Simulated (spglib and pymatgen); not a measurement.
TmNiGe in Pnma

```cif
data_Ge4Ni4Tm4
_chemical_formula_sum 'Tm4 Ni4 Ge4'
_space_group_name_H-M_alt 'Pnma'
_space_group_IT_number 62
_space_group_name_Hall '-P 2ac 2n'
_cell_length_a 6.76964
_cell_length_b 4.16033
_cell_length_c 7.18146
_cell_angle_alpha 90.000
_cell_angle_beta 90.000
_cell_angle_gamma 90.000
loop_
_atom_site_label
_atom_site_type_symbol
_atom_site_symmetry_multiplicity
_atom_site_Wyckoff_symbol
_atom_site_fract_x
_atom_site_fract_y
_atom_site_fract_z
_atom_site_occupancy
Tm1 Tm 4 c 0.00705 0.25000 0.79229 1
Ni1 Ni 4 c 0.30837 0.25000 0.08119 1
Ge1 Ge 4 c 0.19917 0.25000 0.41071 1
```

Do the factor-group analysis of the Γ-point phonons.

Point group mmm, 12 atoms in the primitive cell, 36 modes. Γ = 6Ag + 3B1g + 6B2g + 3B3g + 3Au + 6B1u + 3B2u + 6B3u. Acoustic: B1u + B2u + B3u. IR active: 5B1u + 2B2u + 5B3u. Raman active: 6Ag + 3B1g + 6B2g + 3B3g. Silent: 3Au. (Labels as in phonopy's character tables, standard setting.)

Structure: Materials Project mp-21157, relaxed with DFT. By spglib and pymatgen, symprec 0.01 Å.
